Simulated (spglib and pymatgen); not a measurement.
## TiSe in P6₃/mmc

Space group P6₃/mmc (No. 194); a = b = 3.4291 Å, c = 6.7651 Å, α = β = 90.00°, γ = 120.00°

```
atom  site  symmetry       x       y       z
----  ----  --------  ------  ------  ------
Ti      2a      -3m.  0.0000  0.0000  0.0000
Se      2c      -6m2  0.3333  0.6667  0.2500
```

Task: Expand the sites to the full conventional cell.

Result: 4 atoms, in fractional coordinates:

```json
[
 {"atom": "Ti", "x": "0.0000", "y": "0.0000", "z": "0.0000"},
 {"atom": "Ti", "x": "0.0000", "y": "0.0000", "z": "0.5000"},
 {"atom": "Se", "x": "0.3333", "y": "0.6667", "z": "0.2500"},
 {"atom": "Se", "x": "0.6667", "y": "0.3333", "z": "0.7500"}
]
```

The structure is the DFT-relaxed one (GGA, GGA+U or r2SCAN) of Materials Project entry mp-568789. Analysis: spglib and pymatgen, 0.01 Å.
